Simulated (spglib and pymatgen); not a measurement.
```cif
data_Pb6Pd9Se6
_chemical_formula_sum 'Pd9 Pb6 Se6'
_space_group_name_H-M_alt 'R-3m :H'
_space_group_IT_number 166
_space_group_name_Hall '-R 3 2"'
_cell_length_a 6.01205
_cell_length_b 6.01205
_cell_length_c 14.65732
_cell_angle_alpha 90.000
_cell_angle_beta 90.000
_cell_angle_gamma 120.000
loop_
_atom_site_label
_atom_site_type_symbol
_atom_site_symmetry_multiplicity
_atom_site_Wyckoff_symbol
_atom_site_fract_x
_atom_site_fract_y
_atom_site_fract_z
_atom_site_occupancy
Pd1 Pd 9 e 0.00000 0.50000 0.00000 1
Pb1 Pb 3 a 0.00000 0.00000 0.00000 1
Pb2 Pb 3 b 0.00000 0.00000 0.50000 1
Se1 Se 6 c 0.00000 0.00000 0.21412 1
```

Q: Compute the powder pattern for Cu Kα radiation (λ = 1.54184 Å).

A: Simulated powder pattern, Cu Kα, λ = 1.54184 Å (kinematic, ideal powder, no thermal factors, no anomalous dispersion; the 30 strongest lines at most, above 1 %, up to 2θ = 90°):

```json
[
 {"2θ (°)": "18.08", "d (Å)": "4.906", "I/Imax (%)": "7.2", "hkl": "(1 0 -1 1)"},
 {"2θ (°)": "18.16", "d (Å)": "4.886", "I/Imax (%)": "23", "hkl": "(0003)"},
 {"2θ (°)": "20.93", "d (Å)": "4.244", "I/Imax (%)": "19", "hkl": "(0 1 -1 2)"},
 {"2θ (°)": "29.72", "d (Å)": "3.006", "I/Imax (%)": "79", "hkl": "(1 1 -2 0)"},
 {"2θ (°)": "29.82", "d (Å)": "2.997", "I/Imax (%)": "59", "hkl": "(1 0 -1 4)"},
 {"2θ (°)": "35.01", "d (Å)": "2.563", "I/Imax (%)": "33", "hkl": "(0 2 -2 1)"},
 {"2θ (°)": "35.05", "d (Å)": "2.560", "I/Imax (%)": "22", "hkl": "(1 1 -2 3)"},
 {"2θ (°)": "36.63", "d (Å)": "2.453", "I/Imax (%)": "78", "hkl": "(2 0 -2 2)"},
 {"2θ (°)": "36.79", "d (Å)": "2.443", "I/Imax (%)": "36", "hkl": "(0006)"},
 {"2θ (°)": "42.60", "d (Å)": "2.122", "I/Imax (%)": "100", "hkl": "(0 2 -2 4)"},
 {"2θ (°)": "46.66", "d (Å)": "1.947", "I/Imax (%)": "24", "hkl": "(2 0 -2 5)"},
 {"2θ (°)": "46.76", "d (Å)": "1.943", "I/Imax (%)": "7.7", "hkl": "(1 0 -1 7)"},
 {"2θ (°)": "47.99", "d (Å)": "1.896", "I/Imax (%)": "15", "hkl": "(1 1 -2 6)"},
 {"2θ (°)": "52.74", "d (Å)": "1.736", "I/Imax (%)": "17", "hkl": "(3 0 -3 0)"},
 {"2θ (°)": "52.80", "d (Å)": "1.734", "I/Imax (%)": "25", "hkl": "(2 1 -3 4)"},
 {"2θ (°)": "52.98", "d (Å)": "1.728", "I/Imax (%)": "5.6", "hkl": "(0 1 -1 8)"},
 {"2θ (°)": "61.72", "d (Å)": "1.503", "I/Imax (%)": "38", "hkl": "(2 2 -4 0)"},
 {"2θ (°)": "61.93", "d (Å)": "1.498", "I/Imax (%)": "23", "hkl": "(2 0 -2 8)"},
 {"2θ (°)": "65.04", "d (Å)": "1.434", "I/Imax (%)": "5.6", "hkl": "(2 1 -3 7)"},
 {"2θ (°)": "66.03", "d (Å)": "1.415", "I/Imax (%)": "6.1", "hkl": "(3 0 -3 6)+(0 3 -3 6)"},
 {"2θ (°)": "66.24", "d (Å)": "1.411", "I/Imax (%)": "6.6", "hkl": "(1 0 -1 10)"},
 {"2θ (°)": "70.03", "d (Å)": "1.343", "I/Imax (%)": "11", "hkl": "(1 3 -4 4)"},
 {"2θ (°)": "73.96", "d (Å)": "1.282", "I/Imax (%)": "9.9", "hkl": "(0 4 -4 2)"},
 {"2θ (°)": "74.06", "d (Å)": "1.280", "I/Imax (%)": "27", "hkl": "(2 2 -4 6)"},
 {"2θ (°)": "74.26", "d (Å)": "1.277", "I/Imax (%)": "19", "hkl": "(0 2 -2 10)"},
 {"2θ (°)": "77.88", "d (Å)": "1.227", "I/Imax (%)": "17", "hkl": "(4 0 -4 4)"},
 {"2θ (°)": "81.96", "d (Å)": "1.176", "I/Imax (%)": "7.6", "hkl": "(2 1 -3 10)"},
 {"2θ (°)": "85.46", "d (Å)": "1.136", "I/Imax (%)": "9.0", "hkl": "(4 1 -5 0)"},
 {"2θ (°)": "85.50", "d (Å)": "1.136", "I/Imax (%)": "6.9", "hkl": "(3 2 -5 4)"},
 {"2θ (°)": "88.53", "d (Å)": "1.105", "I/Imax (%)": "7.4", "hkl": "(2 2 -4 9)"}
]
```

The structure is the DFT-relaxed one (GGA, GGA+U or r2SCAN) of Materials Project entry mp-1078089. Analysis: spglib and pymatgen, 0.01 Å.
